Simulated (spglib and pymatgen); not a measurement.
# Tb3Sc2S7: a form to analyse

```
Tb3Sc2S7
1.0
    6.22639    -1.87295     0.00000
    6.22639     1.87295     0.00000
   -2.98964     0.00000    10.99588
Tb Sc S
3 2 7
Direct
  0.69624   0.69624   0.79837
  0.30376   0.30376   0.20163
  0.00000   0.00000   0.00000
  0.88900   0.88900   0.57066
  0.11100   0.11100   0.42934
  0.73602   0.73602   0.36251
  0.26398   0.26398   0.63749
  0.33753   0.33753   0.94574
  0.66247   0.66247   0.05426
  0.03255   0.03255   0.77603
  0.96745   0.96745   0.22397
  0.50000   0.50000   0.50000
```

**Question.** Give the reciprocal lattice vectors (with 2π) and the volume of the Brillouin zone.

**Answer.** rows in 1/Å:
```
 0.5046  -1.6773   0.1372
 0.5046   1.6773   0.1372
 0.0000   0.0000   0.5714
```

Zone volume 0.9672 Å⁻³.

**Question.** Reduce the Γ-centred 6×6×2 Monkhorst–Pack mesh by symmetry and time reversal: how many points are left?

**Answer.** 26 of 72.

The structure is the DFT-relaxed one (GGA, GGA+U or r2SCAN) of Materials Project entry mp-1217634. By spglib and pymatgen, symprec 0.01 Å.
